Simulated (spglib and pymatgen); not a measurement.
This cell was written in a non-standard basis with a shifted origin.

```xyz
5
Lattice="6.2435 -6.5175 -0.6369 5.3247 -6.1243 4.0006 -2.5257 -1.6731 -7.6378" Properties=species:S:1:pos:R:3 pbc="T T T"
Cd     6.3389   -10.1750    -4.7371
Cd     7.6873   -11.6120    -1.9216
Eu     3.8913    -7.6347    -3.0109
Sb     4.2715    -5.2586    -0.7106
Sb     0.7122    -2.2134    -1.6739
```

Task: Reduce this cell to its standard setting and name the space group.

Result: Trigonal, point group -3m, Pearson symbol hP5; the primitive cell holds 5 atoms. Sites, in one of the equivalent choices of origin:

Space group P-3m1 (No. 164); a = b = 4.7439 Å, c = 7.7045 Å, α = β = 90.00°, γ = 120.00°

```json
[
 {"atom": "Eu", "site": "1a", "symmetry": "-3m.", "x": "0.0000", "y": "0.0000", "z": "0.0000"},
 {"atom": "Cd", "site": "2d", "symmetry": "3m.", "x": "0.6667", "y": "0.3333", "z": "0.3653"},
 {"atom": "Sb", "site": "2d", "symmetry": "3m.", "x": "0.3333", "y": "0.6667", "z": "0.2456"}
]
```

The structure is the DFT-relaxed one (GGA, GGA+U or r2SCAN) of Materials Project entry mp-19774. By spglib and pymatgen, symprec 0.01 Å.
